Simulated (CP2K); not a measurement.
**CP2K run on KMgH₃ (Pm-3m, 5 atoms in the cell): self-consistent single point**

Method: LDA (Pade form), GPW, DZVP-MOLOPT-SR-GTH basis, GTH-PADE potentials (GTH_POTENTIALS) (CP2K 2026.2).

The input file:

```
&GLOBAL
  PROJECT scf
  RUN_TYPE ENERGY_FORCE
  PRINT_LEVEL LOW
&END GLOBAL
&FORCE_EVAL
  METHOD Quickstep
  STRESS_TENSOR ANALYTICAL
  &DFT
    BASIS_SET_FILE_NAME BASIS_MOLOPT
    POTENTIAL_FILE_NAME GTH_POTENTIALS
    &QS
      METHOD GPW
      EPS_DEFAULT 1E-10
    &END QS
    &MGRID
      CUTOFF 1000
      REL_CUTOFF 40
      NGRIDS 5
    &END MGRID
    &SCF
      SCF_GUESS ATOMIC
      EPS_SCF 1E-6
      MAX_SCF 100
      ADDED_MOS 5
      &DIAGONALIZATION
        ALGORITHM STANDARD
      &END DIAGONALIZATION
      &MIXING
        METHOD BROYDEN_MIXING
        ALPHA 0.2
        NBUFFER 10
        BETA 1.5
      &END MIXING
    &END SCF
    &KPOINTS
      SCHEME MONKHORST-PACK 4 4 4
      GAMMA_CENTERED T
    &END KPOINTS
    &XC
      &XC_FUNCTIONAL PADE
      &END XC_FUNCTIONAL
    &END XC
    &PRINT
      &MO
        EIGENVALUES T
        OCCUPATION_NUMBERS T
        NDIGITS 8
        FILENAME mo
        &EACH
          QS_SCF 0
        &END EACH
        ADD_LAST NUMERIC
      &END MO
      &MULLIKEN OFF
      &END MULLIKEN
    &END PRINT
  &END DFT
  &SUBSYS
    &CELL
      ABC 3.98810000 3.98810000 3.98810000
      ALPHA_BETA_GAMMA 90.00000000 90.00000000 90.00000000
      PERIODIC XYZ
    &END CELL
    &COORD
      K        0.00000000     0.00000000     0.00000000
      Mg       1.99405000     1.99405000     1.99405000
      H        1.99405000     0.00000000     1.99405000
      H        0.00000000     1.99405000     1.99405000
      H        1.99405000     1.99405000     0.00000000
    &END COORD
    &KIND K
      BASIS_SET DZVP-MOLOPT-SR-GTH
      POTENTIAL GTH-PADE-q9
    &END KIND
    &KIND Mg
      BASIS_SET DZVP-MOLOPT-SR-GTH
      POTENTIAL GTH-PADE-q10
    &END KIND
    &KIND H
      BASIS_SET DZVP-MOLOPT-SR-GTH
      POTENTIAL GTH-PADE-q1
    &END KIND
  &END SUBSYS
  &PRINT
    &FORCES ON
    &END FORCES
    &STRESS_TENSOR ON
    &END STRESS_TENSOR
  &END PRINT
&END FORCE_EVAL
```

The program printed (abridged):

```
 GLOBAL| Method name                                                        CP2K
 GLOBAL| Project name                                                        scf
 GLOBAL| Run type                                                   ENERGY_FORCE

 TOTAL NUMBERS AND MAXIMUM NUMBERS

  Total number of            - Atomic kinds:                                   3
                             - Atoms:                                          5
                             - Shell sets:                                     5
                             - Shells:                                        20
                             - Primitive Cartesian functions:                 28
                             - Cartesian basis functions:                     39
                             - Spherical basis functions:                     38

  Maximum angular momentum of- Orbital basis functions:                        2
                             - Local part of the GTH pseudopotential:          2
                             - Non-local part of the GTH pseudopotential:      3

 SCF PARAMETERS         Density guess:                                    ATOMIC
                        max_scf:                                             100
                        max_diis:                                              4
                        eps_scf:                                        1.00E-06
                        eps_diis:                                       1.00E-01
                        eps_eigval:                                     1.00E-05
                        level_shift [a.u.]:                             0.000000
                        added MOs                                         5    0
                        Mixing method:                            BROYDEN_MIXING
                                                charge density mixing in g-space
                        No outer SCF

 Extrapolation method: initial_guess

 Number of electrons:                                                         22
 Number of occupied orbitals:                                                 11
 Number of molecular orbitals:                                                16

 Number of orbital functions:                                                 38
 Number of independent orbital functions:                                     38

 SCF WAVEFUNCTION OPTIMIZATION

  Step     Update method      Time    Convergence         Total energy    Change
     1 NoMix/Diag. 0.20E+00      -     2.07102334       -93.0477127886 -9.30E+01
     2 Broy./Diag. 0.20E+00      -     0.00347382       -93.4128753219 -3.65E-01
     3 Broy./Diag. 0.20E+00      -     0.01851737       -93.2079345515  2.05E-01
     4 Broy./Diag. 0.20E+00      -     0.00240530       -93.1406640501  6.73E-02
     5 Broy./Diag. 0.20E+00      -     0.00588110       -93.1364386984  4.23E-03
     6 Broy./Diag. 0.20E+00      -     0.00091282       -93.1221063989  1.43E-02
     7 Broy./Diag. 0.20E+00      -     0.00144907       -93.1223259987 -2.20E-04
   [... 4 lines left out ...]
    12 Broy./Diag. 0.20E+00      -     0.00002940       -93.1203787066 -2.37E-04
    13 Broy./Diag. 0.20E+00      -     0.00002548       -93.1203766069  2.10E-06
    14 Broy./Diag. 0.20E+00      -     0.00000403       -93.1203937039 -1.71E-05
    15 Broy./Diag. 0.20E+00      -     0.00000333       -93.1204150559 -2.14E-05
    16 Broy./Diag. 0.20E+00      -     0.00000034       -93.1204122833  2.77E-06

  *** SCF run converged in    16 steps ***

  Electronic density on regular grids:        -22.0000000636       -0.0000000636
  Core density on regular grids:               21.9999999991       -0.0000000009
  Total charge density on r-space grids:       -0.0000000645
  Total charge density g-space grids:          -0.0000000645

  Overlap energy of the core charge distribution:               0.00000000000000
  Self energy of the core charge distribution:               -195.08181152907972
  Core Hamiltonian energy:                                     55.59624267072355
  Hartree energy:                                              60.05178966122848
  Exchange-correlation energy:                                -13.68663308614024

  Total energy:                                               -93.12041228326794

 ENERGY| Total FORCE_EVAL ( QS ) energy [hartree]            -93.120404213160469

 FORCES| Atomic forces [hartree/bohr]
 FORCES|   Atom     x               y               z               |f|
 FORCES|      1 -1.47370010E-09 -1.47370421E-09 -1.47371999E-09   2.55253730E-09
 FORCES|      2  2.36485614E-12  2.38209244E-12  2.39059847E-12   4.12090645E-12
 FORCES|      3 -1.21238164E-12  3.87006281E-12 -1.21895661E-12   4.23475036E-12
 FORCES|      4  3.87161007E-12 -1.21053053E-12 -1.20473325E-12   4.23156365E-12
 FORCES|      5 -1.21243478E-12 -1.21102568E-12  3.87014817E-12   4.23256756E-12
 FORCES| Sum    -1.46988845E-09 -1.46987361E-09 -1.46988294E-09
 FORCES| Total atomic force                                       2.54590972E-09

 STRESS| Analytical stress tensor [bar]
 STRESS|                        x                   y                   z
 STRESS|      x       -3.68746060001E+04  -5.35481982609E-04  -5.35482602413E-04
 STRESS|      y       -5.35481982609E-04  -3.68746059999E+04  -5.35480675935E-04
 STRESS|      z       -5.35482602413E-04  -5.35480675935E-04  -3.68746060003E+04
 STRESS| 1/3 Trace                                            -3.68746060001E+04
```

The run converged in 16 iterations.

The starting cell comes from a database of computed structures (which also holds hypothetical and non-ambient phases and stackings), without a prior relaxation at this level. Values carry the incompleteness of an atom-centred basis. With a pressure of about -4 GPa the cell is away from its equilibrium volume at this level.
